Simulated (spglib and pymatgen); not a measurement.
Film: Ho4Sb3, I-43d (No. 220), a = b = c = 9.1227 Å, α = β = γ = 90.00°.

Substrate: Cu, Fm-3m (No. 225), a = b = c = 3.5774 Å, α = β = γ = 90.00°; face (110).

Q: Find a small coincidence cell for low-index faces of Ho4Sb3 on Cu (110), and its misfit.

A: This is not unique; one that fits is lattice matching after Zur and McGill, cells up to 250 Å², about 3 % in length and 1 % in angle, strain as put on the film; geometry alone, chemistry at the interface ignored.

```json
[
 {"film face": "(001)", "film meshes": "none", "substrate meshes": "–", "area (Å²)": "–", "side 1 (Å)": "–", "side 2 (Å)": "–", "angle (°)": "–", "strain 1 (%)": "–", "strain 2 (%)": "–"},
 {"film face": "(110)", "film meshes": "4", "substrate meshes": "25", "area (Å²)": "226.2", "side 1 (Å)": "12.65", "side 2 (Å)": "17.89", "angle (°)": "90.0", "strain 1 (%)": "-2.0", "strain 2 (%)": "-2.0"},
 {"film face": "(111)", "film meshes": "none", "substrate meshes": "–", "area (Å²)": "–", "side 1 (Å)": "–", "side 2 (Å)": "–", "angle (°)": "–", "strain 1 (%)": "–", "strain 2 (%)": "–"},
 {"film face": "(211)", "film meshes": "2", "substrate meshes": "22", "area (Å²)": "199.1", "side 1 (Å)": "14.75", "side 2 (Å)": "15.18", "angle (°)": "62.8", "strain 1 (%)": "-2.5", "strain 2 (%)": "+0.3"}
]
```

Cu: The structure is the DFT-relaxed one (GGA, GGA+U or r2SCAN) of Materials Project entry mp-30.

The structure is the DFT-relaxed one (GGA, GGA+U or r2SCAN) of Materials Project entry mp-2124. By spglib and pymatgen, symprec 0.01 Å.
